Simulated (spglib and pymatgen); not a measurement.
```yaml
crystal:
  lattice:
    - [4.76687, 2.75215, 3.95609]
    - [-4.76687, 2.75215, 3.95609]
    - [0.00000, -5.50430, 3.95609]
  atoms:
    - { symbol: Er, position: [0.00000, 0.00000, 0.00000] }
    - { symbol: Mo, position: [0.57677, 0.44185, 0.76714] }
    - { symbol: Mo, position: [0.42323, 0.55815, 0.23286] }
    - { symbol: Mo, position: [0.76714, 0.57677, 0.44185] }
    - { symbol: Mo, position: [0.23286, 0.42323, 0.55815] }
    - { symbol: Mo, position: [0.44185, 0.76714, 0.57677] }
    - { symbol: Mo, position: [0.55815, 0.23286, 0.42323] }
    - { symbol: Se, position: [0.76434, 0.76434, 0.76434] }
    - { symbol: Se, position: [0.23566, 0.23566, 0.23566] }
    - { symbol: Se, position: [0.63162, 0.87692, 0.24377] }
    - { symbol: Se, position: [0.36838, 0.12308, 0.75623] }
    - { symbol: Se, position: [0.24377, 0.63162, 0.87692] }
    - { symbol: Se, position: [0.75623, 0.36838, 0.12308] }
    - { symbol: Se, position: [0.87692, 0.24377, 0.63162] }
    - { symbol: Se, position: [0.12308, 0.75623, 0.36838] }
```

Problem. Give the reciprocal lattice vectors (with 2π) and the volume of the Brillouin zone.

Solution. rows in 1/Å:
```
 0.6590   0.3805   0.5294
-0.6590   0.3805   0.5294
 0.0000  -0.7610   0.5294
```

Zone volume 0.7966 Å⁻³.

Problem. How many irreducible k-points remain of a Γ-centred 6×6×6 mesh, with time reversal?

Solution. 40 of 216.

Problem. Which high-symmetry points and path would a band plot use?

Solution. Several could match; the one computed here: the path of Hinuma et al. (seekpath, lattice type hR1): Γ–T, T–H_2, H_0–L, L–Γ, Γ–S_0, S_2–F, F–Γ.

| point | k1 | k2 | k3 |
|---|---|---|---|
| Γ | 0.0000 | 0.0000 | 0.0000 |
| T | 0.5000 | 0.5000 | 0.5000 |
| H_2 | 0.5107 | 0.4893 | 0.5000 |
| H_0 | 0.5000 | -0.4893 | 0.4893 |
| L | 0.5000 | 0.0000 | 0.0000 |
| S_0 | 0.4947 | -0.4947 | 0.0000 |
| S_2 | 0.5053 | 0.0000 | 0.4947 |
| F | 0.5000 | 0.0000 | 0.5000 |

Structure: Materials Project mp-1104287, relaxed with DFT. Worked out with spglib and pymatgen to 0.01 Å.
